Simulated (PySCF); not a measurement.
Gas-phase reaction: WO2F2 + 3 HF + 3 O = WF5OH + 2 HO2

Energies from PySCF, thermal terms from the rigid-rotor harmonic-oscillator model, ideal gas at 1 bar. † marks an energy on the PBE0/def2-TZVP geometry and frequencies. MP2 freezes the core. Open shells (unrestricted): O (multiplicity 3), HO2 (multiplicity 2); the rest are closed-shell singlets. Spin-orbit splitting is ignored; it lowers the true energy and changes the entropy of O. W: scalar-relativistic def2 core potential, no spin-orbit coupling. WO2F2, WF5OH: computed as isolated molecules; such fragments, hydroxides, amides, oligomers or adducts are transient or little studied in the gas. MP2 isn't extrapolated to the basis-set limit.

PBE/def2-TZVP† gives ΔH°(298 K) = -809 kJ.

**Question.** What do MP2/def2-SVP†, ωB97M-V/def2-TZVP†, ωB97X-V/def2-TZVP† give?

**Answer.** MP2/def2-SVP†: -495 kJ; ωB97M-V/def2-TZVP†: -696 kJ; ωB97X-V/def2-TZVP†: -716 kJ. For scale, ΔH°(298 K) is -809 kJ at this level, -696 kJ at ωB97M-V/def2-TZVP†, and runs from -2316 to -108 kJ over the 17 levels computed.
